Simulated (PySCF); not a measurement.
Method: B3LYP-D3(BJ)/def2-TZVP run with PySCF. Isolated molecules, 0 K electronic values unless said otherwise. One relaxed conformer stands for a flexible species; it need not be the lowest. B3LYP has the VWN-RPA correlation part, as in Gaussian. 

Reference species (SMILES): `[H]/N=C1\OC1` (neutral, multiplicity 1).

* **HOMO–LUMO gap**: 8.10 eV

Changed species: `[H]/N=C/C=O` (N–C–C–O torsion 180°).

**Question.** Give the shifts of the HOMO–LUMO gap.

**Answer.** the HOMO–LUMO gap drops by 3.18 eV, to 4.92 eV.
